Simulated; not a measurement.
**AlP in Fm-3m**

Space group Fm-3m (No. 225); a = 5.069 Å, b = 5.069 Å, c = 5.069 Å, α = 90.00°, β = 90.00°, γ = 90.00°

| atom | site | symmetry | x | y | z |
|---|---|---|---|---|---|
| Al | 4a | m-3m | 0.0000 | 0.0000 | 0.0000 |
| P | 4b | m-3m | 0.5000 | 0.5000 | 0.5000 |

**Question.** Do the factor-group analysis of the Γ-point phonons.

**Answer.** Point group m-3m, 2 atoms in the primitive cell, 6 modes. Γ = 2T1u. Acoustic: T1u. IR active: T1u. Raman active: none. Silent: none. (Labels as in phonopy's character tables, standard setting.)

The structure was relaxed: PBE, not spin-polarised, no dispersion term. The cell is a decorated prototype, which may or may not be a known phase. (spglib and pymatgen; tolerance 0.01 Å.)
